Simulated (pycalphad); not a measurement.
An equivalent pycalphad script:

```python
from pycalphad import Database, equilibrium, calculate, variables as v
import numpy as np
db = Database('COST507.tdb')
comps = ['CU', 'ZN', 'VA']
phases = ['BCC_B2', 'CUZN_GAMMA', 'FCC_A1', 'HCP_A3', 'HCP_ZN', 'LIQUID']
eq = equilibrium(db, comps, phases, {v.X('ZN'): 0.1528, v.T: np.arange(1450, 349, -40), v.P: 101325, v.N: 1}, output=['HM', 'SM'])
```

Computed with pycalphad from the COST 507 light-alloy database (1999), at 1 atm. No gas phase is included, though pure Zn would boil below 1177 °C. The database dates from 1999; later assessments differ in places, in temperatures and in the compounds included. Phase fractions are per mole of atoms. Kinetics are ignored, which matters at the lower temperatures.

Results at three of the temperatures:

```
T = 1290.00 K, P = 101325 Pa, N = 1 mol of atoms
G = -76528 J/mol, H = 31317 J/mol, S = 83.60 J/(mol K)  (SER reference)
chemical potentials (J/mol): Cu -68260, Zn -122371
phase             fraction      x(Cu)      x(Zn)
LIQUID              0.6586     0.8353     0.1647
FCC_A1              0.3414     0.8703     0.1297
```

```
T = 490.00 K, P = 101325 Pa, N = 1 mol of atoms
G = -23960 J/mol, H = 633 J/mol, S = 50.19 J/(mol K)  (SER reference)
chemical potentials (J/mol): Cu -18592, Zn -53718
phase             fraction      x(Cu)      x(Zn)
FCC_A1              1.0000     0.8472     0.1528
```

```
T = 410.00 K, P = 101325 Pa, N = 1 mol of atoms
G = -20125 J/mol, H = -1445 J/mol, S = 45.56 J/(mol K)  (SER reference)
chemical potentials (J/mol): Cu -14981, Zn -48648
phase             fraction      x(Cu)      x(Zn)
FCC_A1              1.0000     0.8472     0.1528
```

Changes of the phase set, refined by bisection:

| T (°C) | phases above | phases below |
|---|---|---|
| 1022.5 | liquid | fcc + liquid |
| 1003.8 | fcc + liquid | fcc |

FCC_A1 is fcc. In Cu-Zn the hcp model also describes the ε phase near CuZn₄.
